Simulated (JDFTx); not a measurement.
An input for JDFTx (a modified build) (YGe(110), CANDLE, water, 1 M NaF; bohr, hartree) and the course of its log:

```
lattice \
  7.4731109324 0.0000000000 0.0000000000 \
  0.0000000000 10.9111465706 0.0000000000 \
  0.0000000000 0.0000000000 43.2747282539
coords-type Lattice
ion Ge 0.7500000000 0.1082743542 -0.1014926990 0
ion Ge 0.2500000000 0.8171741677 -0.0721831610 0
ion Ge 0.7500000000 0.3833384287 0.0721831610 0
ion Ge 0.2500000000 0.0922382423 0.1014926990 0
ion Y 0.7500000000 0.5969077969 -0.1435054700 0
ion Y 0.2500000000 0.3393496668 -0.0240732110 0
ion Y 0.7500000000 0.8611629297 0.0240732110 0
ion Y 0.2500000000 0.6036047996 0.1435054700 0
ion-species pseudo/ge_pbe_v1.4.upf
ion-species pseudo/y_pbe_v1.4.upf
elec-cutoff 20 100
elec-ex-corr gga-PBE
coulomb-interaction Slab 001
coulomb-truncation-embed 0 0 0
kpoint-folding 6 4 1
elec-smearing Fermi 0.01
elec-n-bands 66
target-mu -0.074969
electronic-scf nIterations 100 energyDiffThreshold 1e-07
fluid LinearPCM
pcm-variant CANDLE
fluid-solvent H2O
fluid-cation Na+ 1
fluid-anion F- 1
fluid-minimize nIterations 400 knormThreshold 1e-12
wavefunction read f0.wfns
elec-initial-eigenvals f0.eigenvals
elec-initial-fillings read f0.fillings
fluid-initial-state f0.fluidState
dump-name f0_u0.$VAR
dump End State Ecomponents EigStats BandEigs Forces ElecDensity IonicPositions Fillings Kpoints Dtot FluidDebug BoundCharge FluidDensity
```

```
[one cycle in 5 is shown, and the last three; fluid-solver lines are left out]
	FillingsUpdate:  mu: -0.074969000  nElectrons: 104.412373
SCF: Cycle:  0   G: -522.816843965876956   dG: +1.404e+00   |Residual|: 1.384e-01   |deigs|: 9.506e-05
	FillingsUpdate:  mu: -0.074969000  nElectrons: 100.777821
SCF: Cycle:  5   G: -524.218723019479626   dG: -1.584e-02   |Residual|: 1.729e-02   |deigs|: 1.858e-03
	FillingsUpdate:  mu: -0.074969000  nElectrons: 100.766872
SCF: Cycle: 10   G: -524.226512214687091   dG: -5.292e-04   |Residual|: 1.293e-02   |deigs|: 5.618e-04
	FillingsUpdate:  mu: -0.074969000  nElectrons: 101.381645
SCF: Cycle: 15   G: -524.152898232833877   dG: +5.344e-02   |Residual|: 3.420e-02   |deigs|: 2.971e-03
	FillingsUpdate:  mu: -0.074969000  nElectrons: 102.286055
SCF: Cycle: 20   G: -524.044830147495304   dG: +9.024e-03   |Residual|: 4.866e-02   |deigs|: 3.508e-04
	FillingsUpdate:  mu: -0.074969000  nElectrons: 101.370848
SCF: Cycle: 25   G: -524.213874207998629   dG: -1.048e-01   |Residual|: 1.993e-02   |deigs|: 5.099e-03
	FillingsUpdate:  mu: -0.074969000  nElectrons: 101.244321
SCF: Cycle: 30   G: -524.222989247830469   dG: +7.129e-03   |Residual|: 1.586e-02   |deigs|: 3.466e-03
	FillingsUpdate:  mu: -0.074969000  nElectrons: 101.601405
SCF: Cycle: 35   G: -524.206495770167066   dG: -4.889e-04   |Residual|: 2.051e-02   |deigs|: 6.337e-04
	FillingsUpdate:  mu: -0.074969000  nElectrons: 101.215162
SCF: Cycle: 40   G: -524.171775314818660   dG: +5.097e-02   |Residual|: 3.070e-02   |deigs|: 4.494e-03
	FillingsUpdate:  mu: -0.074969000  nElectrons: 101.298221
SCF: Cycle: 45   G: -524.180512564080345   dG: +6.103e-04   |Residual|: 2.838e-02   |deigs|: 1.954e-03
	FillingsUpdate:  mu: -0.074969000  nElectrons: 101.629303
SCF: Cycle: 50   G: -524.167740824604948   dG: -2.470e-02   |Residual|: 3.043e-02   |deigs|: 2.963e-03
	FillingsUpdate:  mu: -0.074969000  nElectrons: 101.934001
SCF: Cycle: 55   G: -524.156628878306151   dG: +1.792e-02   |Residual|: 3.052e-02   |deigs|: 1.282e-03
	FillingsUpdate:  mu: -0.074969000  nElectrons: 101.429604
SCF: Cycle: 60   G: -524.194365053927527   dG: -6.518e-03   |Residual|: 2.599e-02   |deigs|: 8.674e-04
	FillingsUpdate:  mu: -0.074969000  nElectrons: 101.453825
SCF: Cycle: 65   G: -524.191958872028408   dG: -6.789e-03   |Residual|: 2.568e-02   |deigs|: 2.788e-03
	FillingsUpdate:  mu: -0.074969000  nElectrons: 101.406456
SCF: Cycle: 70   G: -524.200525190014446   dG: -8.829e-03   |Residual|: 2.303e-02   |deigs|: 1.630e-03
	FillingsUpdate:  mu: -0.074969000  nElectrons: 102.164382
SCF: Cycle: 75   G: -523.870666468355921   dG: +3.302e-01   |Residual|: 6.969e-02   |deigs|: 1.107e-02
	FillingsUpdate:  mu: -0.074969000  nElectrons: 101.252084
SCF: Cycle: 80   G: -524.206107200475799   dG: -1.329e-02   |Residual|: 2.123e-02   |deigs|: 1.675e-03
	FillingsUpdate:  mu: -0.074969000  nElectrons: 101.445238
SCF: Cycle: 85   G: -524.193023665839519   dG: -6.373e-02   |Residual|: 2.463e-02   |deigs|: 3.540e-03
	FillingsUpdate:  mu: -0.074969000  nElectrons: 101.250680
SCF: Cycle: 90   G: -524.210404362646386   dG: -5.058e-03   |Residual|: 1.949e-02   |deigs|: 2.470e-03
	FillingsUpdate:  mu: -0.074969000  nElectrons: 101.127200
SCF: Cycle: 95   G: -524.210153392186271   dG: +1.045e-03   |Residual|: 1.965e-02   |deigs|: 6.553e-04
	FillingsUpdate:  mu: -0.074969000  nElectrons: 101.159610
SCF: Cycle: 97   G: -524.204784385310177   dG: -4.339e-02   |Residual|: 2.141e-02   |deigs|: 2.898e-03
	FillingsUpdate:  mu: -0.074969000  nElectrons: 101.245114
SCF: Cycle: 98   G: -524.190007542181093   dG: +1.478e-02   |Residual|: 2.597e-02   |deigs|: 1.115e-03
	FillingsUpdate:  mu: -0.074969000  nElectrons: 101.322607
SCF: Cycle: 99   G: -524.177433430485848   dG: +1.257e-02   |Residual|: 2.924e-02   |deigs|: 8.356e-04
SCF: None of the convergence criteria satisfied after 100 iterations.
IonicMinimize: Iter:   0  G: -524.177433430485848  |grad|_K:  0.000e+00
IonicMinimize: Converged (|grad|_K<1.000000e-04).
```

This run gave no converged result. The electronic loop ended without meeting its threshold, so the last energy, electron count and forces aren't results.
